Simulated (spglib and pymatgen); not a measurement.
# NdHSe in P6₃/mmc

Space group P6₃/mmc (No. 194); a = b = 4.0121 Å, c = 7.9980 Å, α = β = 90.00°, γ = 120.00°

| atom | site | symmetry | x | y | z |
|---|---|---|---|---|---|
| Nd | 2c | -6m2 | 0.3333 | 0.6667 | 0.2500 |
| H | 2d | -6m2 | 0.6667 | 0.3333 | 0.2500 |
| Se | 2a | -3m. | 0.0000 | 0.0000 | 0.0000 |

In the conventional cell, repeated periodically, the H atom at (0.6667, 0.3333, 0.2500) of the first cell is replaced by Sc; no atom relaxes.

### Question
What space group results, and how do the sites split?

### Answer
Hexagonal, point group -6m2 (order 12, from 24), Pearson symbol hP6. Geometry alone; nothing is said of energy. Sites in one of the equivalent settings:

Space group P-6m2 (No. 187); a = 4.012 Å, b = 4.012 Å, c = 7.998 Å, α = 90.00°, β = 90.00°, γ = 120.00°

| atom | site | symmetry | x | y | z |
|---|---|---|---|---|---|
| Nd | 1f | -6m2 | 0.6667 | 0.3333 | 0.5000 |
| Nd | 1c | -6m2 | 0.3333 | 0.6667 | 0.0000 |
| Sc | 1e | -6m2 | 0.6667 | 0.3333 | 0.0000 |
| H | 1d | -6m2 | 0.3333 | 0.6667 | 0.5000 |
| Se | 2g | 3m. | 0.0000 | 0.0000 | 0.2500 |

Structure: Materials Project mp-1207192, relaxed with DFT. By spglib and pymatgen, symprec 0.01 Å.
